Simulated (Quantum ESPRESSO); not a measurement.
# Electric field gradients in K2RbGaF6

```yaml
crystal:
  lattice:
    - [0.00000, 4.54414, 4.54414]
    - [4.54414, 0.00000, 4.54414]
    - [4.54414, 4.54414, 0.00000]
  atoms:
    - { symbol: K, position: [0.75000, 0.75000, 0.75000] }
    - { symbol: K, position: [0.25000, 0.25000, 0.25000] }
    - { symbol: Rb, position: [0.50000, 0.50000, 0.50000] }
    - { symbol: Ga, position: [0.00000, 0.00000, 0.00000] }
    - { symbol: F, position: [0.78834, 0.21166, 0.21166] }
    - { symbol: F, position: [0.21166, 0.78834, 0.78834] }
    - { symbol: F, position: [0.21166, 0.78834, 0.21166] }
    - { symbol: F, position: [0.78834, 0.21166, 0.78834] }
    - { symbol: F, position: [0.21166, 0.21166, 0.78834] }
    - { symbol: F, position: [0.78834, 0.78834, 0.21166] }
```
Geometry: a computed entry of the Materials Project; it was not checked against measured cells. It is K2RbGaF6 in Fm-3m; whether this form has been observed was not checked. Stability against distortions was not tested.

Principal values are ordered |Vxx| ≤ |Vyy| ≤ |Vzz|, η = (Vxx − Vyy)/Vzz, and C_Q = eQVzz/h is given by its size. Cores are frozen. Against all-electron runs on small test molecules, this scheme's |Vzz| missed by −6 to +4 % (−29 % in KF) on F. The structure is static (0 K, no zero-point motion).

Quadrupole moments taken as inputs (sizes, barn, from the tables of PySCF and pymatgen): ³⁹K 0.0585, ⁸⁵Rb 0.276, ⁶⁹Ga 0.171.

Problem. What do the calculations give at each independent site (field gradients by the PAW reconstruction of the field gradient on a scalar-relativistic PBE ground state (a modified build of Quantum ESPRESSO, JTH datasets), 22.5 Ha, k-mesh 4×4×4 through Γ)?

Solution. 
```tsv
site	site symmetry	Vzz (10²¹ V/m²)	η_Q	∣C_Q∣ (MHz)
K (atoms 1, 2)	-43m	0	–	0 (³⁹K)
Rb (atom 3)	m-3m	0	–	0 (⁸⁵Rb)
Ga (atom 4)	m-3m	0	–	0 (⁶⁹Ga)
F (atoms 5, 6, 7, 8, 9, 10)	4mm	7.82	0.00	–
```
